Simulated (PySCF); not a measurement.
Gas-phase reaction: SnH₄ + 2 C₂H₆ → Sn(CH₃)₄ + 4 H

Method: PySCF energies plus ideal-gas RRHO corrections (1 bar). † marks an energy on the PBE0/def2-TZVP geometry and frequencies. MP2 and CCSD(T) freeze the core. Open shells (unrestricted): H (multiplicity 2); the rest are closed-shell singlets. B3LYP is the form with VWN-RPA correlation. Sn: scalar-relativistic def2 core potential, no spin-orbit coupling. MP2 isn't extrapolated to the basis-set limit; its ΔH°(298 K) is 816.4 kJ in def2-SVP and 791.6 kJ in def2-TZVPP. CCSD(T) isn't extrapolated to the basis-set limit. The harmonic model lacks anharmonicity and excited electronic states, which grow with temperature; levels with a mode under 35 cm⁻¹ are left out. Internal rotation in C₂H₆, Sn(CH₃)₄ is treated as a harmonic vibration of one conformer, which makes the entropy rough.

ΔH° and ΔS° at 298 K: B3LYP/def2-TZVP† 910 kJ, 186 J/K; CCSD(T)/def2-SVP† 881 kJ, 186 J/K; HF/def2-TZVP† 727 kJ, 186 J/K; M06-2X/def2-TZVP† 841 kJ, 186 J/K; MP2/def2-SVP† 816 kJ, 186 J/K; MP2/def2-TZVPP† 792 kJ, 186 J/K.

**Question.** With the heat capacities included, give log10 K (1 bar) at 500, 600, 1200, 1600, 2000 K from B3LYP/def2-TZVP†, CCSD(T)/def2-SVP†, HF/def2-TZVP†, M06-2X/def2-TZVP†, MP2/def2-SVP†, MP2/def2-TZVPP†.

**Answer.** 
| T (K) | B3LYP/def2-TZVP† | CCSD(T)/def2-SVP† | HF/def2-TZVP† | M06-2X/def2-TZVP† | MP2/def2-SVP† | MP2/def2-TZVPP† |
|---|---|---|---|---|---|---|
| 500 | -84.8 | -81.8 | -65.7 | -77.6 | -75.1 | -72.5 |
| 600 | -68.6 | -66.1 | -52.7 | -62.6 | -60.5 | -58.3 |
| 1200 | -27.4 | -26.1 | -19.4 | -24.4 | -23.3 | -22.2 |
| 1600 | -16.8 | -15.9 | -10.9 | -14.6 | -13.8 | -13.0 |
| 2000 | -10.4 | -9.7 | -5.6 | -8.6 | -8.0 | -7.3 |
